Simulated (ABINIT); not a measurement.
ABINIT 10.0.3, DFT, PBE, plane waves, JTH v2.0 PBE PAW: MoC, atoms displaced (from the phase in space group 187, mp-2305), 2 atoms. Basis and mesh were picked for this test and aren't claimed converged.

- cell = 2.91, 2.91, 2.82 Å; 90, 90, 120°
- distance to the nearest atom = 2.16 to 2.16 Å
- task = scf
- ecut = 15 Ha
- nband = 16
- k mesh (ngkpt) = 6×6×6
- shiftk = 0×0×0
- nstep = 100
- tolvrs = 1e-09
- occopt = 7
- tsmear = 0.002 Ha
- diemac = 12
- prtwf = 0
- prtden = 0
- paral_kgb = 1
- ranks over k-points and spins (np_spkpt) = 2
- ranks over bands (npband) = 1
- ranks over FFT planes (npfft) = 1
- bands a rank in one block (bandpp) = 16
- wfoptalg = 114
- nline = 4 (default)
- iscf = 17 (default)
- npulayit = 7 (default)
- diemix = 0.7 (default)
- dielng = 1.07748 (default)
- kptopt = 1 (default)
- k-points after symmetry = 112
- bands = 16
- symmetry operations = 1

```xyz
2
Lattice="2.9120 0.0000 0.0000 -1.4560 2.5219 0.0000 0.0000 0.0000 2.8204" Properties=species:S:1:pos:R:3 pbc="T T T"
C     -0.0521     1.7392     1.3930
Mo     2.8763     0.0611     2.7669
```

Differences are taken against the run with pawecutdg = 45 Ha; no run here is proven converged. Each setting ran once; only counts and results are compared.

Measured:

```
setting              energy against the reference  difference in forces (largest component)  difference in pressure
-------------------  ----------------------------  ----------------------------------------  ----------------------
pawecutdg = 30 Ha                   +3.1 meV/atom                                 5.1 meV/Å               0.038 GPa
pawecutdg = 22.5 Ha                 −3.8 meV/atom                                  19 meV/Å                0.30 GPa
```

How far does the result lie from the reference with pawecutdg = 15 Ha?

energy against the reference: +14 meV/atom; difference in forces (largest component): 8.2 meV/Å; difference in pressure: 0.67 GPa. Total energies are compared here; differences between like cells depend less on the fine grid.
